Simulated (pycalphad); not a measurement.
**Phase fractions of Zn-28.31Al (wt.%)**

Computed with pycalphad from the COST 507 light-alloy database (1999), at 1 atm. These are 1990s assessments: newer ones move some temperatures and phases. Amounts are mole fractions of atoms. Diffusion is slow at the low end, where real alloys seldom reach equilibrium.

```tsv
T (°C)	liquid	fcc	hcp (Zn)
527	1.000	-	-
477	0.645	0.355	-
427	0.033	0.967	-
377	-	1.000	-
327	-	1.000	-
277	-	0.561	0.439
227	-	0.526	0.474
177	-	0.510	0.490
127	-	0.501	0.499
77	-	0.495	0.505
```
